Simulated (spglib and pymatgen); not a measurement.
Film: ScAu2, I4/mmm (No. 139), a = b = 3.5442 Å, c = 8.7770 Å, α = β = γ = 90.00°.

Substrate: TiO2, P4₂/mnm (No. 136), a = b = 4.5998 Å, c = 2.9592 Å, α = β = γ = 90.00°; face (110).

Task: Find a small coincidence cell for low-index faces of ScAu2 on TiO2 (110), and its misfit.

Result: This is not unique; one that fits is lattice matching after Zur and McGill, cells up to 250 Å², about 3 % in length and 1 % in angle, strain as put on the film; geometry alone, chemistry at the interface ignored.

```csv
film face,film meshes,substrate meshes,area (Å²),side 1 (Å),side 2 (Å),angle (°),strain 1 (%),strain 2 (%)
(001),14,9,173.3,7.15,24.46,82.3,+0.8,-2.4
(100),7,11,211.8,11.01,19.70,77.6,-2.4,-0.4
(110),8,9,173.3,8.88,19.52,90.0,+1.1,-2.7
(101),9,8,154.0,7.15,21.71,83.0,+0.4,+1.7
```

TiO2: Coordinates from mp-2657 of the Materials Project (computed, not measured).

Structure: Materials Project mp-1018148, relaxed with DFT. By spglib and pymatgen, symprec 0.01 Å.
